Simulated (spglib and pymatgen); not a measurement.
Simulated powder pattern, Cu Kα, λ = 1.54184 Å (kinematic, ideal powder, no thermal factors, no anomalous dispersion; the 14 strongest lines at most, above 1 %, up to 2θ = 90°):

```json
[
 {"2θ (°)": "23.69", "I/Imax (%)": "15"},
 {"2θ (°)": "24.56", "I/Imax (%)": "15"},
 {"2θ (°)": "27.37", "I/Imax (%)": "43"},
 {"2θ (°)": "28.11", "I/Imax (%)": "100"},
 {"2θ (°)": "28.24", "I/Imax (%)": "67"},
 {"2θ (°)": "30.59", "I/Imax (%)": "45"},
 {"2θ (°)": "31.44", "I/Imax (%)": "18"},
 {"2θ (°)": "39.00", "I/Imax (%)": "14"},
 {"2θ (°)": "39.05", "I/Imax (%)": "13"},
 {"2θ (°)": "41.51", "I/Imax (%)": "28"},
 {"2θ (°)": "48.31", "I/Imax (%)": "16"},
 {"2θ (°)": "48.76", "I/Imax (%)": "12"},
 {"2θ (°)": "52.86", "I/Imax (%)": "17"},
 {"2θ (°)": "61.47", "I/Imax (%)": "15"}
]
```

Which structure gives this pattern?
A) TaTlSe3, Pnma (No. 62), a = 9.8422 Å, b = 3.6507 Å, c = 15.3457 Å, α = β = γ = 90.00°
B) Tl2SeO4, Pnma (No. 62), a = 7.9605 Å, b = 5.8453 Å, c = 11.3433 Å, α = β = γ = 90.00°
C) Sr2Tl2O5, Cmc2₁ (No. 36), a = 3.5228 Å, b = 11.5482 Å, c = 13.9411 Å, α = β = γ = 90.00°
D) TlSbO3, P-31c (No. 163), a = b = 5.3307 Å, c = 14.7264 Å, α = β = 90.00°, γ = 120.00°

B, Tl2SeO4, Pnma (No. 62), a = 7.9605 Å, b = 5.8453 Å, c = 11.3433 Å, α = β = γ = 90.00°

Other candidates: Sr2Tl2O5, DFT-relaxed, Materials Project mp-1218526; TaTlSe3, DFT-relaxed, Materials Project mp-12027; TlSbO3, DFT-relaxed, Materials Project mp-557787.

Coordinates from mp-4449 of the Materials Project (computed, not measured). Worked out with spglib and pymatgen to 0.01 Å.
